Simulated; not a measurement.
DFT, PBE, plane waves, the program's default PAW files, spin-polarised: Ni(111) slab of 8 layers, 1x1, C adatom, atoms displaced (Ni8C), unrelaxed, 9 atoms, spin-polarised from a ferromagnetic start (1 μB on Ni). Basis and mesh were picked for this test and aren't claimed converged.

* **cell**: 2.49, 2.49, 25.84 Å; 90, 90, 60°
* **distance to the nearest atom**: 1.96 to 2.47 Å
* **task**: single point
* **k mesh**: 10×10×1
* **hamiltonian.xc**: pbe
* **kind of files**: paw
* **scf.occupations.method**: fermi_dirac
* **scf.occupations.width**: 0.05 eV
* **output.forces**: true
* **magnetization.spin_polarized**: true
* **binding of workers (--pin)**: off
* **k-point pools (--kpoint-pools)**: 1
* **memory maximum (--max-ram)**: 8GiB
* **accuracy**: medium (default)
* **basis.precision**: auto (default)
* **basis.xc_grid**: 2 (default)
* **scf.eigensolver.kind**: auto (default)
* **scf.convergence.dr2_threshold**: 1e-07 (default)
* **scf.lower_state_search**: light (default)
* **k-points after symmetry (for each spin)**: 52
* **bands at the start**: 94
* **electrons**: 148
* **plane waves at Γ**: 2601
* **cutoff (eV)**: 420
* **FFT grid**: 18×18×180
* **symmetry operations**: 1

Settings of this run: scf.mixing.algorithm = auto, scf.mixing.preconditioner = kerker; 4 threads.

```tsv
iteration	dr2 (eV)	Hψ
1	5.87e0	39515
2	1.12e1	16232
3	1.10e1	10608
4	6.51e0	11325
5	4.12e0	11830
6	2.00e0	11735
7	4.41e-1	12476
8	3.61e-1	13797
9	5.70e-1	14122
10	8.24e-1	11180
11	1.54e-1	13963
12	1.51e-1	11880
13	9.27e-2	10838
14	7.42e-2	12368
…	…	…
33	6.99e-4	9816
34	7.13e-4	9936
35	7.09e-4	9916
36	6.08e-4	10023
37	6.82e-4	9927
38	7.44e-4	9874
39	6.15e-4	9846
40	6.41e-4	9938
…	…	…
58	1.78e-7	13856
59	7.99e-8	10259
60	3.84e-8	11950
61	4.69e-7	13566
62	3.27e-7	12775
63	8.94e-7	10592
64	3.64e-7	10386
65	3.43e-8	27175
```

It converged after 65 SCF iterations (all cycles of the run, searches included).

Question: The cycle is slow. Which setting should be changed?

Answer: One answer among several that fit: scf.mixing.preconditioner = auto (default) (19 SCF iterations (all cycles of the run, searches included)) or scf.mixing.preconditioner = ldos (19 SCF iterations (all cycles of the run, searches included)), all else kept. The other changes of this size gave: scf.mixing.preconditioner = local_kerker (37); scf.mixing.preconditioner = none (52). The first change moves the result by: energy under 0.001 meV/atom, forces (largest component) 0.049 meV/Å, magnetization under 0.001 μB/atom, absolute magnetization under 0.001 μB/atom. Counts are of single runs.

Keys are those of the program.
